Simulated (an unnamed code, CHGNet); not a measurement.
# AlP (wurtzite, the less common polytype), prismatic {10-10} plane, cut in the gap of 1.12 Å between AlP and AlP layers, slip along 1/3<11-23>

One fault in a tilted periodic cell of 8 layers (13.466 Å high, held); atoms relax along the normal alone, which with the held height raises the peaks somewhat. Slip vector 7.473 Å long. Levels: PBE (unnamed code, plane waves, PAW) and the machine-learned potential CHGNet 0.3.0.

Scalar-relativistic, no spin-orbit coupling.

```
fraction of slip  CHGNet γ (mJ/m²)  PBE γ (mJ/m²)
----------------  ----------------  -------------
0.000                            0              0
0.056                          198            443
0.111                          860           1480
0.167                         1480           2690
0.222                         1760           3450
0.278                         1960           3660
0.333                         2230           3750
0.389                         2470            ___
0.444                         2590            ___
0.500                         2640           3780
0.556                         2590            ___
0.611                         2470            ___
0.667                         2230           3750
0.722                         1960           3660
0.778                         1760           3450
0.833                         1480           2690
0.889                          860           1480
0.944                          198            442
```

Complete the blanks.


- 0.389, PBE γ (mJ/m²): 3780
- 0.444, PBE γ (mJ/m²): 3780
- 0.556, PBE γ (mJ/m²): 3780
- 0.611, PBE γ (mJ/m²): 3780

At the PBE peak CHGNet gives 70 % of the PBE energy.
